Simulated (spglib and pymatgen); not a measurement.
**CeNiB$_{4}$ structure problem**

The cell below is in an arbitrary setting: basis, origin, orientation and order of atoms are not standard.

```
CeNiB4
1.0
   10.11428     5.50664    -7.85881
    5.55097    -9.19984     0.69779
   -0.66164     5.60290    -3.94101
B Ce Ni
16 4 4
Direct
  0.07071   0.83139   0.00846
  0.45649   0.91581   0.54578
  0.45649   0.75275   0.54578
  0.68493   0.07315   0.86046
  0.07071   0.52605   0.39778
  0.07071   0.99451   0.39778
  0.60225   0.46297   0.80316
  0.23377   0.36125   0.21394
  0.53917   0.36293   0.60308
  0.53917   0.05759   0.99240
  0.68493   0.91009   0.86046
  0.23377   0.97547   0.21394
  0.90765   0.46465   0.19230
  0.07071   0.29985   0.00846
  0.60225   0.76831   0.41384
  0.90765   0.85043   0.19230
  0.07071   0.21239   0.30200
  0.07071   0.61351   0.10424
  0.57071   0.66295   0.70312
  0.57071   0.16295   0.70312
  0.84238   0.14128   0.38811
  0.29904   0.45629   0.01813
  0.84238   0.36961   0.38811
  0.29904   0.68462   0.01813
```

Problem. Reduce this cell to its standard setting and name the space group.

Solution. Tetragonal, point group 4/mmm, Pearson symbol tI48; the primitive cell holds 24 atoms. Sites, in one of the equivalent choices of origin:

Space group I4/mmm (No. 139); a = b = 7.6137 Å, c = 8.5738 Å, α = β = γ = 90.00°

| atom | site | symmetry | x | y | z |
|---|---|---|---|---|---|
| Ce | 4e | 4mm | 0.0000 | 0.0000 | 0.2006 |
| Ce | 4d | -4m2 | 0.0000 | 0.5000 | 0.2500 |
| Ni | 8j | m2m. | 0.0000 | 0.2283 | 0.5000 |
| B | 16l | m.. | 0.1114 | 0.2744 | 0.0000 |
| B | 16m | ..m | 0.2658 | 0.2658 | 0.1527 |

Coordinates from mp-1191074 of the Materials Project (computed, not measured). By spglib and pymatgen, symprec 0.01 Å.
